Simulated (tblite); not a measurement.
trifluoroiodomethane (CF3I), singlet, geometry from GFN2-xTB; GFN1-xTB (tblite).

tblite was given this input:
```
$ tblite run mol.xyz --method gfn1 --charge 0 --spin 0 --spin-polarized --json tblite.json --no-restart

# file mol.xyz
5

F     -1.66535810     1.18875203    -0.23640787
C     -1.18219702    -0.02355094    -0.03090795
F     -1.66741670    -0.47662579     1.11129972
F     -1.60546198    -0.81050249    -1.00399960
I      0.97240214     0.01937154     0.02542297
```

What the program printed (banner, timings and long lists left out):

```
xTB calculator
 | screened Coulomb repulsion
 | Coulomb electrostatics
 |  * isotropic Klopman-Ohno-Mataga-Nishimoto electrostatics
 |  * onsite third-order electrostatics
 | DFT-D3(BJ) dispersion correction
 | Interactions (1)
 | [1] spin polarization

halogen bonding energy    0.0000000000000E+00 Eh
repulsion energy          3.7937997449427E-02 Eh
dispersion energy        -1.2285262193025E-03 Eh
interaction energy        0.0000000000000E+00 Eh
number of electrons       3.2000000000000E+01 e
integral cutoff           2.3808421393427E+01 bohr

------------------------------------------------------------
  cycle        total energy    energy error   density error
------------------------------------------------------------
      1     -21.15780701504  -2.1194516E+01   3.8930749E-01
      2     -21.46413810079  -3.0633109E-01   1.9757401E-01
      3     -21.48966525778  -2.5527157E-02   1.0248908E-01
      4     -21.49048814716  -8.2288938E-04   4.1974879E-02
      5     -21.49293285318  -2.4447060E-03   1.3327008E-02
      6     -21.49349838694  -5.6553376E-04   2.5716108E-04
      7     -21.49349851082  -1.2388126E-07   1.9024381E-04
      8     -21.49349861795  -1.0713170E-07   2.6337256E-06
------------------------------------------------------------

electronic energy        -2.1530208089184E+01 Eh
total energy             -2.1493498617954E+01 Eh

Post processing:
 | Mayer-Wiberg bond orders

[Info] JSON dump of results written to 'tblite.json'
```
